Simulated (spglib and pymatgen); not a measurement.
```cif
data_Rh9S6Tl6
_chemical_formula_sum 'Tl6 Rh9 S6'
_space_group_name_H-M_alt 'R-3m :H'
_space_group_IT_number 166
_space_group_name_Hall '-R 3 2"'
_cell_length_a 5.69577
_cell_length_b 5.69577
_cell_length_c 14.09462
_cell_angle_alpha 90.000
_cell_angle_beta 90.000
_cell_angle_gamma 120.000
loop_
_atom_site_label
_atom_site_type_symbol
_atom_site_symmetry_multiplicity
_atom_site_Wyckoff_symbol
_atom_site_fract_x
_atom_site_fract_y
_atom_site_fract_z
_atom_site_occupancy
Tl1 Tl 3 a 0.00000 0.00000 0.00000 1
Tl2 Tl 3 b 0.00000 0.00000 0.50000 1
Rh1 Rh 9 d 0.50000 0.50000 0.50000 1
S1 S 6 c 0.00000 0.00000 0.28028 1
```

Question: List the strongest reflections for neutron radiation (λ = 1.5401 Å).

Answer: Simulated powder pattern, neutron, λ = 1.5401 Å (kinematic, ideal powder, no thermal factors, coherent scattering alone; the 30 strongest lines at most, above 1 %, up to 2θ = 90°):

```csv
2θ (°),d (Å),I/Imax (%),hkl
18.87,4.698,23,(0003)
19.04,4.656,7.4,(1 0 -1 1)
21.97,4.041,9.9,(0 1 -1 2)
31.16,2.867,31,(1 0 -1 4)
31.38,2.848,37,(1 1 -2 0)
36.87,2.435,15,(1 1 -2 3)
36.96,2.429,32,(0 2 -2 1)
38.27,2.349,31,(0006)
38.63,2.328,75,(2 0 -2 2)
44.80,2.021,100,(0 2 -2 4)
48.80,1.864,7.3,(1 0 -1 7)
49.02,1.856,28,(2 0 -2 5)
50.29,1.812,9.2,(1 1 -2 6)
55.72,1.648,22,(2 1 -3 4)
55.85,1.644,14,(3 0 -3 0)
58.91,1.566,7.5,(0009)
64.98,1.434,45,(2 0 -2 8)
65.47,1.424,59,(2 2 -4 0)
68.51,1.368,8.6,(2 1 -3 7)
68.82,1.363,14,(2 2 -4 3)
73.93,1.281,8.6,(1 2 -3 8)
74.29,1.275,15,(1 3 -4 4)
77.63,1.228,9.9,(4 0 -4 1)
77.99,1.224,39,(0 2 -2 10)
78.45,1.218,60,(2 2 -4 6)
78.68,1.215,25,(0 4 -4 2)
81.93,1.175,8.8,(0 0 0 12)
82.84,1.164,41,(4 0 -4 4)
85.94,1.130,13,(0 4 -4 5)
86.46,1.124,9.3,(2 1 -3 10)
```

Structure: Materials Project mp-1077922, relaxed with DFT. (spglib and pymatgen; tolerance 0.01 Å.)
